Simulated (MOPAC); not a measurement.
MOPAC input (MNDO):

```
MNDO 1SCF CHARGE=-1 GEO-OK AUX(PRECISION=9) THREADS=1
H5Si2

Si   -0.00252809 1    0.20600786 1    1.26483190 1
Si    0.00028961 1   -0.07169697 1   -1.09448491 1
H    -1.11366971 1   -0.83677321 1    1.45814679 1
H     1.14538885 1   -0.79653817 1    1.45610886 1
H     0.02391269 1   -1.43144842 1   -1.75384508 1
H    -1.18398486 1    0.57133264 1   -1.77157706 1
H     1.15969169 1    0.61307477 1   -1.77369133 1
```

Problem. What heat of formation does the run end on, and which ionisation energy by Koopmans theorem?

Solution. 69.32 kcal/mol; 1.29 eV.
